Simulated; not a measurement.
# 1T-PbSe2 monolayer in a perpendicular field

Aim: how the 1T-PbSe2 monolayer screens a field along its normal, and what the field does to its bands. A positive field points along +c.

Main program and level: unnamed code; plane-wave DFT, PBE-D3(BJ), built-in PAW (set soft_1); PAW set soft_1.

Report form: the programs' logs are mostly left out.

## Step 1: The starting structure

The cell holds 3 atoms: 2 Se and 1 Pb. Its edges and angles: a = 3.625 Å, b = 3.625 Å, c = 36.758 Å, α = 90.0°, β = 90.0°, γ = 120.0°. Vacuum lies along c.

## Step 2: Relaxing the slab

The starting cell is a guess, so the in-plane lattice and the atoms are relaxed first, with the slab cut off from its images along the normal.

The input, input.yaml:

```yaml
crystal:
  lattice:
    - [3.624842, 0.0, 0.0]
    - [-1.812421, 3.1392052567, 0.0]
    - [0.0, 0.0, 36.7575020507]
  atoms:
    - { symbol: Se, position: [0.6666666667, 0.3333333333, 0.4611303558] }
    - { symbol: Pb, position: [0.0, 0.0, 0.5] }
    - { symbol: Se, position: [0.3333333333, 0.6666666667, 0.5388696442] }
  periodic: [true, true, false]
kpoints:
  mp_grid: { grid: [12, 12, 1] }
hamiltonian:
  xc: pbe
  dispersion: d3bj
  pseudopotentials: { kind: paw, paw: { folder: soft_1 } }
scf:
  occupations: { method: fermi_dirac, width: 0.05 }
  convergence: { dr2_threshold: 1.0e-09 }
relax:
  f_tol: 0.004
  max_steps: 90
  cell: {}
output:
  write_potential: true
  write_density: true
  volumetric_format: npy
```

Started as:

```console
$ dft run input.yaml --threads 2 --pin off --max-ram 3072MiB --backend cpu --events-out ev --progress --plain --runs-dir out
```

The job ended after 68 s (2 threads of Arm Neoverse V1, shared host; peak memory 0.77 GiB).

Relaxation path:

| step | energy less that of the first step (eV) | largest force component (eV/Å) | volume (Å³) |
| --- | --- | --- | --- |
| 1 | 0.0000 | 4.7953 | 418.27 |
| 2 | -1.4288 | 1.7058 | 426.78 |
| 3 | -1.9184 | 0.6419 | 467.97 |
| 4 | -2.0032 | 0.1727 | 487.72 |
| 5 | -2.0104 | 0.0251 | 494.80 |
| 6 | -2.0106 | 0.0033 | 495.61 |
| 7* | -2.0122 | 0.0040 | 495.61 |
| 8 | -2.0122 | 0.0002 | 495.61 |
| 9* | -2.0122 | 0.0002 | 495.61 |

Relaxation steps marked * repeat the geometry before them on a plane-wave basis chosen anew for their cell, so energy and pressure can jump there.

The run keeps the 12 symmetry operations that it works with, so distortions that break them were not tested.

| cell as run | before | after | change |
| --- | --- | --- | --- |
| a (Å) | 3.625 | 3.946 | +8.9 % |
| b (Å) | 3.625 | 3.946 | +8.9 % |

The atoms that moved most (Å, along periodic axes as changes of fractional coordinates times the final cell, across vacuum about the mean position):

| atom | dx | dy | dz | length |
| --- | --- | --- | --- | --- |
| Se3 | 0.000 | 0.000 | 0.255 | 0.255 |
| Se1 | 0.000 | 0.000 | -0.255 | 0.255 |

Final coordinates:

```cif
data_structure
_symmetry_space_group_name_H-M 'P 1'
_symmetry_Int_Tables_number 1
_cell_length_a 3.9458
_cell_length_b 3.9458
_cell_length_c 36.7575
_cell_angle_alpha 90.000
_cell_angle_beta 90.000
_cell_angle_gamma 120.000
_cell_volume 495.61
loop_
_atom_site_label
_atom_site_type_symbol
_atom_site_fract_x
_atom_site_fract_y
_atom_site_fract_z
_atom_site_occupancy
Se1 Se 0.66667 0.33333 0.45419 1
Pb2 Pb 0.00000 0.00000 0.50000 1
Se3 Se 0.33333 0.66667 0.54581 1
```

This step gave:

| Quantity | Value |
| --- | --- |
| energy at zero smearing | -22847.7505 eV |

The lattice constant a goes from 3.625 to 3.946 Å.

## Step 3: Single point, field 0

A sawtooth potential applies the field, turning back in the middle of the vacuum. With the dipole correction the typed value is the field outside the slab. The induced dipole is small, so the SCF threshold is tight.

The cell differs from the one that the last finished run ended in (c 36.758 → 21.368 Å).

The input, input.yaml:

```yaml
crystal:
  lattice:
    - [3.9457876328, 0.0, 0.0]
    - [-1.9728938164, 3.417152328, 0.0]
    - [0.0, 0.0, 21.3675512031]
  atoms:
    - { symbol: Se, position: [0.6666666667, 0.3333333333, 0.4211994119] }
    - { symbol: Pb, position: [0.0, 0.0, 0.5] }
    - { symbol: Se, position: [0.3333333333, 0.6666666667, 0.5788005881] }
kpoints:
  mp_grid: { grid: [18, 18, 1] }
  band_path:
    path: [[0, 0, 0], [0.5, 0, 0], [0.33333333, 0.33333333, 0], [0, 0, 0]]
    npoints: 16
hamiltonian:
  xc: pbe
  dispersion: d3bj
  pseudopotentials: { kind: paw, paw: { folder: soft_1 } }
scf:
  occupations: { method: fermi_dirac, width: 0.02585 }
  convergence: { dr2_threshold: 1.0e-10 }
efield:
  axis: 3
  dipole_correction: true
  ramp_position: 0.97
  ramp_width: 0.06
  amplitude: 0
output:
  dos: { projected: true, e_range: [-6, 5] }
  write_potential: true
  write_density: true
  volumetric_format: npy
  elf: true
```

Elapsed: 26 s, on 2 threads; peak memory 0.66 GiB; 52 s of CPU time.

Numbers from this step:

- energy at zero smearing: -22847.7519 eV
- dipole along the normal: 7.30e-7 e·Å
- gap along the path: 0.08345 eV
- smallest direct gap along the path: 0.3801 eV
- ionisation energy, upper face: 5.922 eV
- electron affinity, upper face: 5.838 eV
- gap, the smaller of path and mesh: 0.08345 eV

Running mean over a fixed 2.5 Å (it still follows the layers) of the planar mean; the ramp of the sawtooth is left out. Electron's electrostatic potential energy less the Fermi level against z:

| z (Å) | electron's electrostatic potential energy less the Fermi level (eV) |
| --- | --- |
| 2.97 | 5.86 |
| 3.41 | 5.86 |
| 3.86 | 5.86 |
| 4.15 | 5.86 |
| 4.60 | 5.86 |
| 5.05 | 5.86 |
| 5.49 | 5.86 |
| 5.94 | 5.84 |
| 6.23 | 5.80 |
| 6.68 | 5.64 |
| 7.12 | 5.04 |
| 7.57 | 3.99 |
| 8.01 | 2.86 |
| 8.46 | 1.47 |
| 8.75 | 0.387 |
| 9.20 | -1.67 |
| 9.65 | -3.58 |
| 10.09 | -4.75 |
| 10.54 | -5.22 |
| 10.83 | -5.22 |
| 11.28 | -4.75 |
| 11.72 | -3.58 |
| 12.17 | -1.67 |
| 12.61 | 0.387 |
| 12.91 | 1.47 |
| 13.35 | 2.86 |
| 13.80 | 3.99 |
| 14.24 | 5.04 |
| 14.69 | 5.64 |
| 15.14 | 5.80 |
| 15.43 | 5.84 |
| 15.88 | 5.86 |
| 16.32 | 5.86 |
| 16.77 | 5.86 |
| 17.21 | 5.86 |
| 17.51 | 5.86 |
| 17.95 | 5.86 |
| 18.40 | 5.86 |

The density of states has structure finer than the step of the table below, so its rows give means over 0.25 eV, whole bins alone (the curve runs from -6 to 2.02 eV). Peaks (eV: height): -3.490: 2.81, -2.310: 10.1, -1.310: 4.65, -0.870: 9.09, -0.570: 5.86, 0.780: 3.73, 1.170: 3.94.

Density of states against energy, zero at the Fermi level of the run, which the smearing sets inside the gap; means over each step:

energy (eV), density of states (states/eV a cell) and a bar:
```
    -4.25        0.0 
    -4.00        0.9 ######
    -3.75        1.6 ##########
    -3.50        1.9 ############
    -3.25        1.4 #########
    -3.00        1.5 ##########
    -2.75        1.9 ############
    -2.50        2.6 ################
    -2.25        3.8 ########################
    -2.00        2.5 ################
    -1.75        1.8 ###########
    -1.50        1.5 #########
    -1.25        2.5 ################
    -1.00        3.9 #########################
    -0.75        4.8 ##############################
    -0.50        4.1 #########################
    -0.25        2.4 ###############
     0.00        0.7 #####
     0.25        0.9 ######
     0.50        1.2 ########
     0.75        2.5 ################
     1.00        1.9 ############
     1.25        1.0 #######
     1.50        0.0
```

Projected DOS per atom over height of the atomic layer and energy from the Fermi level. Layers: Se Pb Se from below.

Ten even steps from '_' (0.00 states/eV) to '@' (2.54 states/eV), each cell a mean:
```
______
______
::..::
--::--
..__..
..__..
++__++
@@__@@
++__++
::..::
--..--
==::==
--::--
::..::
......
::::::
......
______
______
______
______
______
```
Columns: height of the atomic layer (Å) from 9 to 12.4; rows upwards: energy from the Fermi level (eV) from -5.96 to 1.96.

The electronic bands at the labelled points (eV, zero at the Fermi level of the run, which the smearing sets inside the gap):

| point | band 20 | band 21 | band 22 | band 23 | band 24 | band 25 | band 26 | band 27 |
| --- | --- | --- | --- | --- | --- | --- | --- | --- |
| Γ | -0.55 | -0.55 | -0.07 | -0.07 | 0.61 | 2.97 | 4.61 | 4.61 |
| halfway | -1.82 | -1.41 | -0.95 | -0.17 | 0.90 | 3.77 | 5.18 | 5.28 |
| M | -2.31 | -2.01 | -0.81 | -0.36 | 0.02 | 3.81 | 5.04 | 5.40 |
| halfway | -2.77 | -2.46 | -0.87 | -0.79 | 0.60 | 4.54 | 4.90 | 5.47 |
| K | -3.32 | -3.02 | -0.90 | -0.90 | 0.76 | 4.76 | 4.76 | 6.21 |
| halfway | -2.58 | -1.48 | -0.90 | -0.58 | 1.12 | 4.51 | 4.58 | 5.32 |
| Γ | -0.55 | -0.55 | -0.07 | -0.07 | 0.61 | 2.97 | 4.61 | 4.61 |

Electrostatic potential energy in the ca plane at fractional y = 0.000, with atoms of Pb within 0.2 Å of it. With pseudopotentials it is smooth inside the atoms' cores, unlike the true potential.

Values in eV, 6 rows by 16 columns, each cell a mean:
```
  4   4   4   4   4   4   3  -2 -32 -32  -2   3   4   4   4   4
  4   4   4   4   4   4   2   0 -10 -10   0   2   4   4   4   4
  4   4   4   4   4   4   1  -2   0   0  -2   1   4   4   4   4
  4   4   4   4   4   4   1  -1  -1  -1  -1   1   4   4   4   4
  4   4   4   4   4   4   3   0 -18 -18   0   3   4   4   4   4
  4   4   4   4   4   4   3  -2 -34 -34  -2   3   4   4   4   4
```
Columns run along c (16.0 Å, from fractional 0.09 to 0.83 of the cell; values clipped at the 3rd and 97th percentile), rows up along a (3.9 Å). Atoms in or near the plane, at fractional coordinates: Pb at (0.50, 0.00).

ELF in the ca plane at fractional y = 0.000, with atoms of Pb within 0.2 Å of it. It is the smooth field of the valence electrons, not physical close to the nuclei.

Values, 6 rows by 16 columns, each cell a mean:
```
0.00 0.00 0.00 0.00 0.00 0.01 0.04 0.19 0.26 0.26 0.19 0.04 0.01 0.00 0.00 0.00
0.00 0.00 0.00 0.00 0.00 0.08 0.35 0.43 0.31 0.31 0.43 0.35 0.08 0.00 0.00 0.00
0.00 0.00 0.00 0.00 0.01 0.22 0.65 0.68 0.27 0.27 0.68 0.65 0.22 0.01 0.00 0.00
0.00 0.00 0.00 0.00 0.01 0.18 0.60 0.64 0.27 0.27 0.64 0.60 0.18 0.01 0.00 0.00
0.00 0.00 0.00 0.00 0.00 0.04 0.22 0.32 0.33 0.33 0.32 0.22 0.04 0.00 0.00 0.00
0.00 0.00 0.00 0.00 0.00 0.00 0.02 0.18 0.21 0.21 0.18 0.02 0.00 0.00 0.00 0.00
```
Columns run along c (16.0 Å, from fractional 0.09 to 0.83 of the cell), rows up along a (3.9 Å). Atoms in or near the plane, at fractional coordinates: Pb at (0.50, 0.00).

Valence density in the ca plane at fractional y = 0.000, with atoms of Pb within 0.2 Å of it. It is the smooth field of the valence electrons, not physical close to the nuclei.

Values in e/Å³, 6 rows by 16 columns, each cell a mean:
```
0.0 0.0 0.0 0.0 0.0 0.0 0.0 0.1 2.8 2.8 0.1 0.0 0.0 0.0 0.0 0.0
0.0 0.0 0.0 0.0 0.0 0.0 0.1 0.2 0.4 0.4 0.2 0.1 0.0 0.0 0.0 0.0
0.0 0.0 0.0 0.0 0.0 0.0 0.1 0.3 0.1 0.1 0.3 0.1 0.0 0.0 0.0 0.0
0.0 0.0 0.0 0.0 0.0 0.0 0.1 0.2 0.2 0.2 0.2 0.1 0.0 0.0 0.0 0.0
0.0 0.0 0.0 0.0 0.0 0.0 0.0 0.2 0.9 0.9 0.2 0.0 0.0 0.0 0.0 0.0
0.0 0.0 0.0 0.0 0.0 0.0 0.0 0.2 3.7 3.7 0.2 0.0 0.0 0.0 0.0 0.0
```
Columns run along c (16.0 Å, from fractional 0.09 to 0.83 of the cell), rows up along a (3.9 Å). Atoms in or near the plane, at fractional coordinates: Pb at (0.50, 0.00).

The gap is 0.08 eV, with the valence edge 5.92 eV and the conduction edge 5.84 eV under the upper vacuum level. Spin-orbit coupling, left out in this run, matters for the bands of elements this heavy.

## Step 4: Single point, field 0.1 V/Å

input.yaml: that of step 3 with these lines changed.

```diff
@@ -24,7 +24,6 @@
   dipole_correction: true
-  ramp_position: 0.97
-  ramp_width: 0.06
-  amplitude: 0
+  ramp_position: 0.9485
+  ramp_width: 0.103
+  amplitude: 0.1
 output:
-  dos: { projected: true, e_range: [-6, 5] }
   write_potential: true
@@ -32,2 +31 @@
   volumetric_format: npy
-  elf: true
```

Elapsed: 25 s, on 2 threads; peak memory 0.63 GiB.

The dipole is 0.0411 e·Å, and the gap 0.083 eV.

## Step 5: Atoms held, field -0.1 V/Å

input.yaml: that of step 4 with these lines changed.

```diff
@@ -26,3 +26,3 @@
   ramp_width: 0.103
-  amplitude: 0.1
+  amplitude: -0.1
 output:
```

It took 25 s on 2 threads; peak memory 0.63 GiB; 49 s of CPU time.

The dipole is -0.0411 e·Å, and the gap 0.083 eV.

## Step 6: Response, atoms held

This step: plane-wave DFT, PBE-D3(BJ), built-in PAW (set soft_1); response to a field along the normal, atoms held; PAW set soft_1.

The dipoles give the slope, and the difference of two potentials shows where the field is screened.

Numbers from this step:

```yaml
equivalent_conductor_thickness_p_eps_0ae: 5.511 Å
distance_between_the_outer_atoms: 3.368 Å
```

Dipole of the cell against applied field:

| applied field (V/Å) | dipole of the cell (e·Å) |
| --- | --- |
| -0.1000 | -0.0411 |
| 0.0000 | 7.3e-7 |
| 0.1000 | 0.0411 |

Local field over the applied field, running mean. From the potentials at -0.1 and 0.1 V/Å; running mean over 2.5 Å. Local field over applied field against z:

| z (Å) | local field over applied field |
| --- | --- |
| 4.5 | 0.999 |
| 5.0 | 0.996 |
| 5.5 | 0.988 |
| 6.0 | 0.966 |
| 6.5 | 0.913 |
| 7.0 | 0.806 |
| 7.5 | 0.649 |
| 8.0 | 0.471 |
| 8.5 | 0.294 |
| 9.0 | 0.149 |
| 9.5 | 0.0675 |
| 10.0 | 0.0376 |
| 10.5 | 0.0239 |
| 11.0 | 0.0264 |
| 11.5 | 0.0431 |
| 12.0 | 0.0828 |
| 12.5 | 0.182 |
| 13.0 | 0.339 |
| 13.5 | 0.518 |
| 14.0 | 0.694 |
| 14.5 | 0.841 |
| 15.0 | 0.932 |
| 15.5 | 0.974 |
| 16.0 | 0.991 |
| 16.5 | 0.997 |
| 17.0 | 0.999 |

Electrons, planar mean, per unit field. Induced electron density against z:

| z (Å) | induced electron density (e/Å³ per V/Å) |
| --- | --- |
| 4.5 | 5.1e-6 |
| 5.0 | 1.7e-5 |
| 5.5 | 5.2e-5 |
| 6.0 | 1.6e-4 |
| 6.5 | 4.4e-4 |
| 7.0 | 0.00111 |
| 7.5 | 0.00243 |
| 8.0 | 0.00355 |
| 8.5 | 0.00208 |
| 9.0 | 8.8e-4 |
| 9.5 | 5.8e-4 |
| 10.0 | -6.4e-4 |
| 10.5 | -2.7e-4 |
| 11.0 | 4.6e-4 |
| 11.5 | 4.1e-4 |
| 12.0 | -6.8e-4 |
| 12.5 | -0.00107 |
| 13.0 | -0.00267 |
| 13.5 | -0.00342 |
| 14.0 | -0.00202 |
| 14.5 | -8.8e-4 |
| 15.0 | -3.3e-4 |
| 15.5 | -1.2e-4 |
| 16.0 | -3.9e-5 |
| 16.5 | -1.2e-5 |
| 17.0 | -3.7e-6 |

The smaller of the gaps on the path and on the k-mesh, counted as 0 under 0.03 eV. The gap stays at 0.0834 eV for applied field from -0.1 to 0.1 V/Å.

By hand: between -0.1 and 0.1 V/Å the dipole changes by 0.08213 e·Å, a slope of 0.4106 e·Å²/V. A perfect conductor of thickness t has p = ε₀AEt, so t = 180.95 × 0.4106 / 13.483 = 5.51 Å (e/ε₀ = 180.95 V·Å, A in Å²).

The induced dipole is that of a conductor 5.51 Å thick.

## Step 7: Results

```yaml
gap_without_field: 0.0835 eV
ionisation_energy_upper_face: 5.92 eV
electron_affinity_upper_face: 5.84 eV
equivalent_conductor_thickness_atoms_held: 5.51 Å
```

**Reading.** The induced dipole equals that of a perfect conductor 5.51 Å thick, while the outer atoms lie 3.37 Å apart; an out-of-plane ε follows only once a thickness t is chosen, by 1 − 1/ε = 5.51 Å / t. The gap stays within 0.01 eV of 0.08 eV over the fields run, up to 0.1 V/Å in size. Semilocal functionals give gaps that are too small, and excitons are not included. Spin-orbit coupling is left out, which matters for the bands of elements this heavy.

[Logs are printed without paths, hosts, clocks, repeated set-up lines and the standing remarks that a program may print on its own settings, such as how far it seeks lower states.]

[Hosts, paths, dates, database ids (printed as entryN), source tags and the programs' standing remarks are cut or masked in the printed files.]

[Maps of the electrostatic potential energy from the program leave out the sawtooth potential of an applied field or a dipole correction, so their vacuum need not be flat; planar profiles and work functions include it.]

[The density of states shown here was stored with 400 of the rows of the run's finer table, so its peaks can read low, often by over a quarter, or be missed, and its means over a window can be off by a tenth or more.]
